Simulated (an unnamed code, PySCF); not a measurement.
Ways to break one bond of C1[C@H]2C[C@@H]12:

A. C1[C@H]2C[C@@H]12 → C1[C@]2C[C@H]12 + H atom
B. C1[C@H]2C[C@@H]12 -> [CH]1[C@@H]2C[C@H]12 + H atom

Quantity: bond dissociation energy (enthalpy at 298 K, with B3LYP-D3(BJ) rigid-rotor harmonic-oscillator terms from PySCF), kcal/mol. Each molecule is optimised on its own at B3LYP-D3(BJ)/def2-TZVP (unnamed code). Cores are frozen in the correlated levels unless marked. UHF or UKS for open shells. Spin-orbit coupling is left out. Non-relativistic. CBS(X,Y): correlation extrapolated as X^-3; Hartree-Fock from the larger set. The bracket is a focal-point correction in the basis named.

Problem. Rank them by bond dissociation energy at RI-MP2/CBS(cc-pVTZ,cc-pVQZ)+[CCSD(T)-MP2]/cc-pVTZ (unnamed code), lowest first.

Solution. B (101.2 kcal/mol), A (113.9 kcal/mol)
